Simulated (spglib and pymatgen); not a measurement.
```cif
data_I6Sm2
_chemical_formula_sum 'Sm2 I6'
_space_group_name_H-M_alt 'P63/mmc'
_space_group_IT_number 194
_space_group_name_Hall '-P 6c 2c'
_cell_length_a 11.16611
_cell_length_b 11.16611
_cell_length_c 4.07512
_cell_angle_alpha 90.000
_cell_angle_beta 90.000
_cell_angle_gamma 120.000
loop_
_atom_site_label
_atom_site_type_symbol
_atom_site_symmetry_multiplicity
_atom_site_Wyckoff_symbol
_atom_site_fract_x
_atom_site_fract_y
_atom_site_fract_z
_atom_site_occupancy
Sm1 Sm 2 d 0.66667 0.33333 0.25000 1
I1 I 6 h 0.21200 0.42401 0.25000 1
```

What layers does a cut along (110) meet, and what is the surface unit cell?

Surface mesh 4.075 Å × 19.340 Å, angle 90.0°, area 78.81 Å². The stacking repeats (up to a lateral shift) every 5.583 Å. Layers (atoms within 0.1 Å grouped), per mesh:

```csv
layer,height (Å),atoms,formal charge,gap to next (Å)
1,0.00,I2 Sm2,+4,2.03
2,2.03,I2,-2,1.52
3,3.55,I2,-2,2.03
```

With formal charges Sm +3, I -1: the layers are charged, but a repeat unit that starts at layer 3 has no dipole, Tasker type II (non-polar for that cut).

Coordinates from mp-863028 of the Materials Project (computed, not measured). Analysis: spglib and pymatgen, 0.01 Å.
